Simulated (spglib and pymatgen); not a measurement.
ZnCu₂GeS₄ in I-42m

Space group I-42m (No. 121); a = b = 5.2686 Å, c = 10.5916 Å, α = β = γ = 90.00°

```csv
atom,site,symmetry,x,y,z
Zn,2a,-42m,0.0000,0.0000,0.0000
Cu,4d,-4..,0.0000,0.5000,0.2500
Ge,2b,-42m,0.0000,0.0000,0.5000
S,8i,..m,0.2572,0.2572,0.1273
```

In the conventional cell, repeated periodically, the Cu atom at (0.0000, 0.5000, 0.2500) of the first cell is replaced by Sc; no atom relaxes.

**Question.** Which space group has the crystal after this change?

**Answer.** Tetragonal, point group -4 (order 4, from 8), Pearson symbol tP16. Geometry alone; nothing is said of energy. Sites in one of the equivalent settings:

Space group P-4 (No. 81); a = b = 5.2686 Å, c = 10.5916 Å, α = β = γ = 90.00°

```
atom  site  symmetry       x       y       z
----  ----  --------  ------  ------  ------
Zn      2g       2..  0.0000  0.5000  0.2500
Cu      1a      -4..  0.0000  0.0000  0.0000
Sc      1c      -4..  0.5000  0.5000  0.0000
Ge      2g       2..  0.5000  0.0000  0.2500
S       4h         1  0.2572  0.2428  0.1227
Cu      1d      -4..  0.5000  0.5000  0.5000
Cu      1b      -4..  0.0000  0.0000  0.5000
S       4h         1  0.2428  0.2572  0.6227
```

Coordinates from mp-6408 of the Materials Project (computed, not measured). Worked out with spglib and pymatgen to 0.01 Å.
